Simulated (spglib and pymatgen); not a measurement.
# LiTiO₂: one structure

```
CELL_PARAMETERS angstrom
     -2.02304     2.02304     4.20768
      2.02304    -2.02304     4.20768
      2.02304     2.02304    -4.20768
ATOMIC_POSITIONS crystal
  Li 0.50000 0.50000 0.00000
  Li 0.25000 0.75000 0.50000
  Ti 0.00000 0.00000 0.00000
  Ti 0.75000 0.25000 0.50000
  O  0.24982 0.24982 0.00000
  O  0.99982 0.49982 0.50000
  O  0.50018 0.00018 0.50000
  O  0.75018 0.75018 0.00000
```

Give the reciprocal lattice vectors (with 2π) and the volume of the Brillouin zone.

rows in 1/Å:
```
0.0000  1.5529  0.7466
1.5529  0.0000  0.7466
1.5529  1.5529  0.0000
```

Zone volume 3.601 Å⁻³.

Reduce the Γ-centred 12×12×12 Monkhorst–Pack mesh by symmetry and time reversal: how many points are left?

163 of 1728.

Coordinates from mp-38280 of the Materials Project (computed, not measured). By spglib and pymatgen, symprec 0.01 Å.
